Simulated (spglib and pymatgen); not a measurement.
Space group I4/mmm (No. 139); a = 4.5993 Å, b = 4.5993 Å, c = 33.1287 Å, α = 90.00°, β = 90.00°, γ = 90.00°

```csv
atom,site,symmetry,x,y,z
In,2a,4/mmm,0.0000,0.0000,0.0000
Te,2b,4/mmm,0.0000,0.0000,0.5000
Te,4e,4mm,0.0000,0.0000,0.3001
Te,4e,4mm,0.0000,0.0000,0.0995
Pb,4e,4mm,0.0000,0.0000,0.4001
Pb,4e,4mm,0.0000,0.0000,0.1998
```

All Pb atoms are moved by 0.15 Å along [001], the rest is kept.

Question: What space group results, and how do the sites split?

Answer: Tetragonal, point group 4mm (order 8, from 16), Pearson symbol tI20. Sites in one of the equivalent settings:

Space group I4mm (No. 107); a = b = 4.599 Å, c = 33.129 Å, α = β = γ = 90.00°

| atom | site | symmetry | x | y | z |
|---|---|---|---|---|---|
| In | 2a | 4mm | 0.0000 | 0.0000 | 0.0000 |
| Te | 2a | 4mm | 0.0000 | 0.0000 | 0.5000 |
| Te | 2a | 4mm | 0.0000 | 0.0000 | 0.6999 |
| Te | 2a | 4mm | 0.0000 | 0.0000 | 0.3001 |
| Te | 2a | 4mm | 0.0000 | 0.0000 | 0.0995 |
| Te | 2a | 4mm | 0.0000 | 0.0000 | 0.9005 |
| Pb | 2a | 4mm | 0.0000 | 0.0000 | 0.4047 |
| Pb | 2a | 4mm | 0.0000 | 0.0000 | 0.6044 |
| Pb | 2a | 4mm | 0.0000 | 0.0000 | 0.8047 |
| Pb | 2a | 4mm | 0.0000 | 0.0000 | 0.2044 |

Coordinates from mp-1223727 of the Materials Project (computed, not measured). Analysis: spglib and pymatgen, 0.01 Å.
